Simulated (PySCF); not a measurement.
Gas-phase reaction: 3 CCl₄ + C₂F₅ + 3 Cl = 5 CCl₃F

Computed with PySCF and rigid-rotor harmonic-oscillator thermochemistry at 1 bar. † marks an energy on the PBE0/def2-TZVP geometry and frequencies; other levels use their own. MP2 and CCSD(T) freeze the core. 6-31G* has spherical d functions here. Open shells (unrestricted): C₂F₅ (multiplicity 2), Cl (multiplicity 2); the rest are closed-shell singlets. Spin-orbit splitting is ignored; it lowers the true energy and changes the entropy of Cl. C₂F₅: computed as isolated molecules; such fragments, hydroxides, amides, oligomers or adducts are transient or little studied in the gas. MP2 isn't extrapolated to the basis-set limit. CCSD(T) isn't extrapolated to the basis-set limit.

```
level              ΔH°(298 K), kJ
-----------------  --------------
CCSD(T)/def2-SVP†               ?
HF/6-31G*                    -255
HF/def2-TZVP†                -307
MP2/def2-TZVPP†                 ?
PBE/def2-SVP                 -675
PBE/def2-TZVP†               -686
PBE0/def2-QZVP†                 ?
PBE0/def2-SVP†               -620
LDA/def2-TZVP†                  ?
```

Problem. Complete the blanks.

Solution. 
- CCSD(T)/def2-SVP†, ΔH°(298 K), kJ: -541
- MP2/def2-TZVPP†, ΔH°(298 K), kJ: -644
- PBE0/def2-QZVP†, ΔH°(298 K), kJ: -639
- LDA/def2-TZVP†, ΔH°(298 K), kJ: -838
